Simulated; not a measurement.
Variants of one calculation on TiB (P1, 8 atoms in the cell)

```xyz
8
Lattice="4.3782 0.0000 0.0000 0.0000 4.3782 0.0000 0.0000 0.0000 4.3782" Properties=species:S:1:pos:R:3 pbc="T T T"
Ti     0.6040     0.4808     0.5428
Ti     2.7143     1.5012     3.7388
Ti     3.8355     2.8301     1.6429
Ti     1.5672     3.8083     2.7918
B      3.6614     3.7212     3.6199
B      1.5057     2.9593     0.6482
B      0.7552     1.4894     2.9680
B      2.8696     0.7225     1.5605
```

Base run A: PBE, self-consistent single point.

Its settings: basis.ecutwfc = 420 eV; kpoints.mp_grid.grid = 5 5 5; hamiltonian.xc = pbe; hamiltonian.pseudopotentials = {kind: paw} (the program's default PAW files); scf.occupations.method = fermi_dirac; scf.occupations.width = 0.1 eV.

The starting cell was generated: these elements placed on a structure prototype, without a prior relaxation; it need not be a known phase or ordering of this composition. Its atoms were displaced at random. Spin polarisation is off. In the base run, with a pressure of about 25 GPa the cell is away from its equilibrium volume at this level. In the base run, forces exceed 1 eV/Å. The program's pressure includes its estimate of the finite-basis (Pulay) stress.

ΔF is the free energy per atom less that of run A. 

Runs:
- B: crystal.symmetry.detect: default → false
- C: kpoints.mp_grid.grid: 5 5 5 → 2 2 2
- D: scf.convergence.dr2_threshold: default (1e-07 eV) → 0.01 eV
- E: kpoints.mp_grid.grid: 5 5 5 → 6 6 6
- F: scf.mixing.algorithm: default (the program chose MSR1) → anderson; scf.mixing.beta: default → 0.9
- G: scf.mixing.preconditioner: default (the program chose Kerker) → kerker; scf.mixing.q_tf: default → 3
- H: scf.self_checks: default → high

```csv
run,ΔF (meV/atom),pressure (GPa),largest force (eV/Å),k-points
A,0.00,25.15,3.966,63
B,0.00,25.15,3.966,63
C,-92.2,22.15,4.567,8
D,0.00,25.15,3.966,63
E,-0.84,25.05,3.963,112
F,0.00,25.15,3.966,63
G,0.00,25.15,3.966,63
H,0.00,25.15,3.966,63
```

Run E against A: The free energy is nearly the same (within 1 meV/atom), the pressure hardly changes (25.15 to 25.05 GPa) and the largest force moves little (3.966 to 3.963 eV/Å).

Run H against A: The free energy hardly moves (within 1 meV/atom), the pressure stays at 25.15 GPa and the largest force stays at 3.966 eV/Å.

Run C against A: The free energy falls by 92.2 meV/atom, the pressure goes from 25.15 to 22.15 GPa and the largest force goes from 3.966 to 4.567 eV/Å.

Keys are those of the program.
